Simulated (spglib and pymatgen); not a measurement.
MnCuO2 in C2/m

```cif
data_Cu2Mn2O4
_chemical_formula_sum 'Mn2 Cu2 O4'
_space_group_name_H-M_alt 'C2/m'
_space_group_IT_number 12
_space_group_name_Hall '-C 2y'
_cell_length_a 5.57524
_cell_length_b 2.89277
_cell_length_c 5.87456
_cell_angle_alpha 90.000
_cell_angle_beta 103.970
_cell_angle_gamma 90.000
loop_
_atom_site_label
_atom_site_type_symbol
_atom_site_symmetry_multiplicity
_atom_site_Wyckoff_symbol
_atom_site_fract_x
_atom_site_fract_y
_atom_site_fract_z
_atom_site_occupancy
Mn1 Mn 2 a 0.00000 0.00000 0.00000 1
Cu1 Cu 2 d 0.00000 0.50000 0.50000 1
O1 O 4 i 0.40496 0.00000 0.17997 1
```

Q: Do the factor-group analysis of the Γ-point phonons.

A: Point group 2/m, 4 atoms in the primitive cell, 12 modes. Γ = 2Ag + Bg + 3Au + 6Bu. Acoustic: Au + 2Bu. IR active: 2Au + 4Bu. Raman active: 2Ag + Bg. Silent: none. (Labels as in phonopy's character tables, standard setting.)

Coordinates from mp-510589 of the Materials Project (computed, not measured). Analysis: spglib and pymatgen, 0.01 Å.
